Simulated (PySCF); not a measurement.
Gas-phase reaction: HPO₂ + PH₃ ⇌ 2 OH + 2 PH

Energies from PySCF, thermal terms from the rigid-rotor harmonic-oscillator model, ideal gas at 1 bar. † marks an energy on the PBE0/def2-TZVP geometry and frequencies; other levels use their own. MP2 freezes the core. 6-31G* has spherical d functions here. Open shells (unrestricted): OH (multiplicity 2, electronic degeneracy 4), PH (multiplicity 3); the rest are closed-shell singlets. Spin-orbit splitting is ignored; it lowers the true energy and changes the entropy of OH. B3LYP is the form with VWN-RPA correlation. HPO₂: computed as isolated molecules; such fragments, hydroxides, amides, oligomers or adducts are transient or little studied in the gas. MP2 isn't extrapolated to the basis-set limit; its ΔH°(298 K) is 914.8 kJ in def2-SVP and 1028.2 kJ in def2-TZVPP. The harmonic model lacks anharmonicity and excited electronic states, which grow with temperature; levels with a mode under 35 cm⁻¹ are left out. Internal rotation in HPO₂ is treated as a harmonic vibration of one conformer, which makes the entropy rough.

```tsv
level	ΔE electronic, kJ	ΔH°(298 K), kJ	ΔS°(298 K), J/K	ΔG°(1800 K), kJ
B3LYP/def2-TZVP†	992	968	289	436
BLYP/def2-TZVP†	1015	991	289	459
HF/6-31G*	536	508	290	-33
HF/def2-TZVP†	593	570	289	37
M06-2X/def2-TZVP†	1024	1000	289	468
MP2/def2-TZVPP†	1052	1028	289	496
PBE0/def2-QZVP†	985	961	289	429
PBE0/def2-SVP†	937	913	289	381
r2SCAN/def2-TZVP†	990	967	289	434
LDA/def2-TZVP†	1245	1222	289	689
ωB97M-V/def2-TZVP†	1048	1024	289	492
```
ΔH° is lowest at HF/6-31G* and highest at LDA/def2-TZVP†. No reference value is set beside these.
